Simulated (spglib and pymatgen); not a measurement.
The cell below is in an arbitrary setting: basis, origin, orientation and order of atoms are not standard.

```cif
data_Eu4F16K4
_chemical_formula_sum 'Eu4 F16 K4'
_space_group_name_H-M_alt 'P 1'
_space_group_IT_number 1
_cell_length_a 16.97111
_cell_length_b 15.38284
_cell_length_c 15.81482
_cell_angle_alpha 166.578
_cell_angle_beta 158.728
_cell_angle_gamma 24.986
loop_
_space_group_symop_operation_xyz
  'x, y, z'
loop_
_atom_site_label
_atom_site_type_symbol
_atom_site_fract_x
_atom_site_fract_y
_atom_site_fract_z
_atom_site_occupancy
Eu1 Eu 0.67924 0.43169 0.36980 1
Eu2 Eu 0.17924 0.81039 0.86980 1
Eu3 Eu 0.67658 0.43169 0.86714 1
Eu4 Eu 0.17658 0.81039 0.36714 1
F1 F 0.92968 0.92917 0.62024 1
F2 F 0.29313 0.40972 0.48369 1
F3 F 0.52135 0.56412 0.21191 1
F4 F 0.79313 0.83236 0.98369 1
F5 F 0.53513 0.00468 0.22569 1
F6 F 0.42968 0.31291 0.12024 1
F7 F 0.06269 0.40972 0.75325 1
F8 F 0.92614 0.31291 0.11670 1
F9 F 0.32069 0.23740 0.51125 1
F10 F 0.02135 0.67796 0.71191 1
F11 F 0.03513 0.23740 0.72569 1
F12 F 0.82069 0.00468 0.01125 1
F13 F 0.83447 0.56412 0.02503 1
F14 F 0.33447 0.67796 0.52503 1
F15 F 0.42614 0.92917 0.61670 1
F16 F 0.56269 0.83236 0.25325 1
K1 K 0.20413 0.07175 0.39469 1
K2 K 0.70413 0.17033 0.89469 1
K3 K 0.65169 0.17033 0.34225 1
K4 K 0.15169 0.07175 0.84225 1
```

### Question
Determine the space group and list the independent atoms.

### Answer
Orthorhombic, point group mmm, Pearson symbol oP24; the primitive cell holds 24 atoms. Sites, in one of the equivalent choices of origin:

Space group Pnma (No. 62); a = 6.1571 Å, b = 3.6711 Å, c = 15.3828 Å, α = 90.00°, β = 90.00°, γ = 90.00°

```
atom  site  symmetry       x       y       z
----  ----  --------  ------  ------  ------
K       4c       .m.  0.2238  0.2500  0.2007
Eu      4c       .m.  0.2487  0.7500  0.4393
F       4c       .m.  0.1072  0.2500  0.3664
F       4c       .m.  0.1348  0.2500  0.5387
F       4c       .m.  0.0018  0.2500  0.0581
F       4c       .m.  0.0934  0.2500  0.8069
```

Structure: Materials Project mp-1211862, relaxed with DFT. (spglib and pymatgen; tolerance 0.01 Å.)
